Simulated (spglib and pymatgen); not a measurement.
## Gd2InGe2 in P4/mbm

Space group P4/mbm (No. 127); a = b = 7.4455 Å, c = 4.2309 Å, α = β = γ = 90.00°

```csv
atom,site,symmetry,x,y,z
Gd,4h,m.2m,0.1794,0.3206,0.5000
In,2a,4/m..,0.0000,0.0000,0.0000
Ge,4g,m.2m,0.3808,0.1192,0.0000
```

Question: Describe the stacking of atomic layers parallel to (100) and the surface mesh of an ideal cut.

Answer: Surface mesh 4.231 Å × 7.446 Å, angle 90.0°, area 31.50 Å². The stacking repeats (up to a lateral shift) every 7.446 Å. Layers (atoms within 0.1 Å grouped), per mesh:

```
layer  height (Å)  atoms  gap to next (Å)
-----  ----------  -----  ---------------
1            0.00     Gd             0.45
2            0.45     Ge             0.89
3            1.34     In             0.89
4            2.22     Ge             0.45
5            2.67     Gd             1.05
6            3.72     Gd             0.45
7            4.17     Ge             0.89
8            5.06     In             0.89
9            5.95     Ge             0.45
10           6.39     Gd             1.05
```

The structure is the DFT-relaxed one (GGA, GGA+U or r2SCAN) of Materials Project entry mp-639160. By spglib and pymatgen, symprec 0.01 Å.
